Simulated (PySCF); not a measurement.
Gas-phase reaction: 2 CCl2 + H2 ⇌ 2 CHCl2

Computed with PySCF and rigid-rotor harmonic-oscillator thermochemistry at 1 bar. † marks an energy on the PBE0/def2-TZVP geometry and frequencies. MP2 and CCSD(T) freeze the core. Open shells (unrestricted): CHCl2 (multiplicity 2); the rest are closed-shell singlets. B3LYP is the form with VWN-RPA correlation. CHCl2: computed as isolated molecules; such fragments, hydroxides, amides, oligomers or adducts are transient or little studied in the gas. MP2 isn't extrapolated to the basis-set limit; its ΔH°(298 K) is -332.6 kJ in def2-SVP and -302.8 kJ in def2-TZVPP. CCSD(T) isn't extrapolated to the basis-set limit; its ΔH°(298 K) is -298.9 kJ in def2-SVP and -277.2 kJ in def2-TZVPP. The harmonic model lacks anharmonicity and excited electronic states, which grow with temperature; levels with a mode under 35 cm⁻¹ are left out. Warning, large T1 diagnostic: CCl2 (CCSD(T)/def2-TZVPP†).

ΔH° and ΔS° at 298 K: B3LYP/def2-TZVP† -288 kJ, -96 J/K; BLYP/def2-TZVP† -246 kJ, -96 J/K; CCSD(T)/def2-TZVPP† -277 kJ, -96 J/K; HF/def2-TZVP† -371 kJ, -96 J/K; MP2/def2-SVP† -333 kJ, -96 J/K.

With the heat capacities included, give log10 K (1 bar) at 500, 1000, 1400, 1600, 2000 K from B3LYP/def2-TZVP†, BLYP/def2-TZVP†, CCSD(T)/def2-TZVPP†, HF/def2-TZVP†, MP2/def2-SVP†.


```csv
T (K),B3LYP/def2-TZVP†,BLYP/def2-TZVP†,CCSD(T)/def2-TZVPP†,HF/def2-TZVP†,MP2/def2-SVP†
500,25.0,20.6,23.9,33.7,29.6
1000,9.8,7.6,9.2,14.1,12.1
1400,5.4,3.8,5.0,8.5,7.1
1600,4.1,2.7,3.7,6.8,5.5
2000,2.2,1.1,1.9,4.3,3.3
```
